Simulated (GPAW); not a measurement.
# S/Rh(111) in an electric field, part 2 of 2

How does S/Rh(111) screen a perpendicular field?

GPAW 26.7.0; GPAW, PAW setups; slab in vacuum, relaxation (the session's first sound run).

So far, dipole along the normal (e·Å): step 2 (relaxation) 0.0213; step 3 (plane waves, PBE) 0.0211; step 4 (In a field) -0.0572; step 5 (field on) -0.0181.

### Step 8. In a field

Contents of run.py:

```python
import json
import numpy as np
from ase import Atoms
from gpaw import GPAW, PW
from gpaw.external import ConstantElectricField

slab = Atoms(
    ['Rh', 'Rh', 'Rh', 'Rh', 'S'],
    positions=[
        [0.00000, 0.00000, 8.00000],
        [1.34350, 0.77567, 10.19393],
        [2.68701, 1.55134, 12.40597],
        [-0.00000, 0.00000, 14.71940],
        [1.34350, 0.77567, 16.54996]],
    cell=[[2.68701, 0.0, 0.0], [1.3435, 2.32702, 0.0], [0.0, 0.0, 24.66015]],
    pbc=[True, True, False])

slab.calc = GPAW(mode=PW(400), xc='PBE', kpts={'size': (13, 13, 1), 'gamma': True},
                 occupations={'name': 'fermi-dirac', 'width': 0.1}, nbands='160%',
                 convergence={'density': 1e-05}, maxiter=200,
                 poissonsolver={'dipolelayer': 'xy'},
                 external=ConstantElectricField(0.1, [0, 0, 1]),
                 symmetry={'tolerance': 1e-3}, txt='slab.txt')
result = {}
energy = slab.get_potential_energy()
fermi = slab.calc.get_fermi_level()
v = slab.calc.get_electrostatic_potential().mean((0, 1)) - fermi
n = slab.calc.get_pseudo_density().mean((0, 1))
L = slab.cell[2, 2]
z = np.arange(len(v)) * L / len(v)
low, high = slab.positions[:, 2].min(), slab.positions[:, 2].max()
below, above = np.interp([low - 5.8, high + 5.8], z, v)
slopes = [np.interp(x, z, np.gradient(v, z)) for x in (low - 5.8, high + 5.8)]
eps = np.array([[slab.calc.get_eigenvalues(k, s) for k in range(len(slab.calc.get_ibz_k_points()))]
                for s in range(slab.calc.get_number_of_spins())]) - fermi
top, bottom = eps[eps < 0].max(), eps[eps > 0].min()
dipole = slab.get_dipole_moment()[2]
print(f'energy {energy:.4f} eV, Fermi level {fermi:.4f} eV, dipole {dipole:.5f} e A')
print(f'potential 5.8 A off the faces, from the Fermi level: lower {below:.4f} eV, upper {above:.4f} eV')
print(f'slope of the potential there: lower {slopes[0]:.5f}, upper {slopes[1]:.5f} eV/A')
print(f'nearest levels on the mesh: {top:.4f} and {bottom:.4f} eV')
print('magnetic moment', round(slab.get_magnetic_moment(), 3))
result.update(energy=energy, fermi=fermi, dipole=dipole, below=below, above=above, slopes=slopes, edges=[top, bottom],
              z=z.tolist(), v=v.tolist(), n=n.tolist(), positions=slab.positions.tolist(),
              forces=slab.get_forces(apply_constraint=False).tolist(), moments=slab.get_magnetic_moments().tolist())
json.dump(result, open('result.json', 'w'))
```

Started as:

```
> OMP_NUM_THREADS=1 OPENBLAS_NUM_THREADS=1 python run.py
```

What it wrote:

```text
energy -31.8577 eV, Fermi level 2.5215 eV, dipole 0.06041 e A
potential 5.8 A off the faces, from the Fermi level: lower 5.7042 eV, upper 3.9554 eV
slope of the potential there: lower 0.00021, upper 0.00009 eV/A
nearest levels on the mesh: -0.0327 and 0.0353 eV
magnetic moment 0.0
```

Wall time 10 min (1 thread of Arm Neoverse V1, shared host); peak memory 0.46 GiB.

The electrostatic potential energy of an electron (without an applied field's), less the Fermi level, planar mean by z:

| z (Å) | electrostatic potential energy of an electron (without an applied field's), less the Fermi level, planar mean (eV) |
| --- | --- |
| 0.0 | 4.83 |
| 0.5 | 5.70 |
| 1.0 | 5.70 |
| 1.5 | 5.70 |
| 2.0 | 5.70 |
| 2.5 | 5.70 |
| 3.0 | 5.70 |
| 3.5 | 5.70 |
| 4.0 | 5.70 |
| 4.5 | 5.70 |
| 5.0 | 5.68 |
| 5.5 | 5.62 |
| 6.0 | 5.38 |
| 6.5 | 4.51 |
| 7.0 | 1.17 |
| 7.5 | -10.9 |
| 8.0 | -25.3 |
| 8.5 | -11.3 |
| 9.0 | -0.589 |
| 9.5 | -5.58 |
| 10.0 | -22.9 |
| 10.5 | -19.3 |
| 11.0 | -3.20 |
| 11.5 | -1.71 |
| 12.0 | -15.5 |
| 12.5 | -25.2 |
| 13.0 | -8.64 |
| 13.5 | -0.162 |
| 14.0 | -5.34 |
| 14.5 | -22.8 |
| 15.0 | -21.3 |
| 15.5 | -6.08 |
| 16.0 | -9.37 |
| 16.5 | -28.8 |
| 17.0 | -11.6 |
| 17.5 | 0.574 |
| 18.0 | 3.30 |
| 18.5 | 3.83 |
| 19.0 | 3.93 |
| 19.5 | 3.95 |
| 20.0 | 3.95 |
| 20.5 | 3.95 |
| 21.0 | 3.96 |
| 21.5 | 3.96 |
| 22.0 | 3.96 |
| 22.5 | 3.95 |
| 23.0 | 3.96 |
| 23.5 | 3.95 |
| 24.0 | 3.96 |
| 24.5 | 4.43 |

The dipole is now 0.0604 e Å, against 0.021 in the run without a field.

### Step 9. In a field

Changes to run.py since step 8:

```diff
@@ -21,3 +21,3 @@
                  poissonsolver={'dipolelayer': 'xy'},
-                 external=ConstantElectricField(0.1, [0, 0, 1]),
+                 external=ConstantElectricField(0.2, [0, 0, 1]),
                  symmetry={'tolerance': 1e-3}, txt='slab.txt')
```

What it wrote:

```text
energy -31.8657 eV, Fermi level 2.5031 eV, dipole 0.09971 e A
potential 5.8 A off the faces, from the Fermi level: lower 6.3065 eV, upper 3.4202 eV
slope of the potential there: lower 0.00032, upper -0.00007 eV/A
nearest levels on the mesh: -0.0325 and 0.0351 eV
magnetic moment 0.0
```

Run time: 9 min. Hardware: 1 thread; peak memory 0.46 GiB.

The dipole is now 0.0997 e Å, against 0.021 in the run without a field.

### Step 10. In a field

Changes to run.py since step 9:

```diff
@@ -21,3 +21,3 @@
                  poissonsolver={'dipolelayer': 'xy'},
-                 external=ConstantElectricField(0.2, [0, 0, 1]),
+                 external=ConstantElectricField(0.3, [0, 0, 1]),
                  symmetry={'tolerance': 1e-3}, txt='slab.txt')
```

What it wrote:

```text
energy -31.8776 eV, Fermi level 2.4836 eV, dipole 0.13905 e A
potential 5.8 A off the faces, from the Fermi level: lower 6.9120 eV, upper 2.8873 eV
slope of the potential there: lower 0.00042, upper 0.00004 eV/A
nearest levels on the mesh: -0.0325 and 0.0350 eV
magnetic moment 0.0
```

Run time: 9.8 min. Hardware: 1 thread; peak memory 0.46 GiB.

The electrostatic potential energy of an electron (without an applied field's), less the Fermi level, planar mean oscillates, so the rows of the table below give means over windows of 2.26 Å about each position, cut where the curve ends. Its maxima inside the range that stand out by 2 % of the span (Å: eV): 1.3: 6.91, 9.0: 0.307, 11.3: -0.340, 13.6: -0.271, 15.7: -5.45. Its minima: 8.0: -24.6, 10.2: -25.5, 12.4: -26.1, 14.7: -27.2, 16.5: -30.3.

Table of electrostatic potential energy of an electron (without an applied field's), less the Fermi level, planar mean by z; means over each step:

| z (Å) | electrostatic potential energy of an electron (without an applied field's), less the Fermi level, planar mean (eV) |
| --- | --- |
| 1.13 | 6.75 |
| 3.39 | 6.91 |
| 5.65 | 6.46 |
| 7.91 | -9.50 |
| 10.17 | -10.9 |
| 12.43 | -11.4 |
| 14.69 | -12.9 |
| 16.95 | -11.1 |
| 19.21 | 2.82 |
| 21.47 | 2.89 |
| 23.73 | 2.99 |

The dipole is now 0.139 e Å, against 0.021 in the run without a field.

### Step 11. The series

The members are put on one axis.

This step: induced dipole against applied field (GPAW 26.7.0).

Dipole along the normal against field:

| field (V/Å) | dipole along the normal (e·Å) |
| --- | --- |
| -0.200 | -0.0572 |
| -0.100 | -0.0181 |
| -0.050 | 0.00152 |
| 0.000 | 0.0211 |
| 0.050 | 0.0408 |
| 0.100 | 0.0604 |
| 0.200 | 0.0997 |
| 0.300 | 0.139 |

### Step 12. A changed run

One more run, with changed settings.

This step: GPAW, PAW setups; slab in vacuum (GPAW 26.7.0).

Changes to run.py since step 10:

```diff
@@ -4,3 +4,2 @@
 from gpaw import GPAW, PW
-from gpaw.external import ConstantElectricField
 
@@ -18,6 +17,5 @@
 slab.calc = GPAW(mode=PW(400), xc='PBE', kpts={'size': (13, 13, 1), 'gamma': True},
-                 occupations={'name': 'fermi-dirac', 'width': 0.1}, nbands='160%',
-                 convergence={'density': 1e-05}, maxiter=200,
+                 occupations={'name': 'fermi-dirac', 'width': 0.1}, nbands='80%',
+                 convergence={'density': 1e-05}, maxiter=75,
                  poissonsolver={'dipolelayer': 'xy'},
-                 external=ConstantElectricField(0.3, [0, 0, 1]),
                  symmetry={'tolerance': 1e-3}, txt='slab.txt')
```

What it wrote:

```text
ValueError: Too few bands!  Electrons: 66.0, bands: 80%
```

The job ended after 0.95 s (1 thread; peak memory 0.1 GiB).

The run ended with an error.

The program's message: “ValueError: Too few bands! Electrons: 66.0, bands: 80%”

The change that led to it: nbands = "80 % of the filled bands".

### Step 13. Outcome

```json
{"work function, upper and lower face": "4.491 and 5.103 eV", "dipole along the normal": "0.0211 e Å", "induced dipole per field": "0.393 e Å per V/Å", "out-of-plane polarisability per area, α/(ε0 A)": "11.4 Å"}
```

The field induces 0.393 e Å per V/Å, a polarisable thickness α/(ε0 A) of 11.4 Å beside 8.55 Å between the outermost nuclei. A perfect conductor would give the distance between its two image planes; a dielectric of thickness t gives t(1 - 1/ε). The two faces differ by 0.61 eV, the step that the slab's dipole makes (e p/(ε0 A) gives 0.61 eV), so the dipole layer is needed. The induced dipole is linear in the field over this range. The cell of 6.25 Å² holds one S, started on one chosen site; other sites and coverages weren't tried. The in-plane lattice was kept as typed, which isn't the functional's own and leaves some strain; spin-orbit coupling and temperature are left out.

[Logs are printed without paths, hosts, clocks, repeated set-up lines and the standing remarks that a program may print on its own settings, such as how far it seeks lower states.]

[Hosts, paths, dates, database ids (printed as entryN), source tags and the programs' standing remarks are cut or masked in the printed files.]
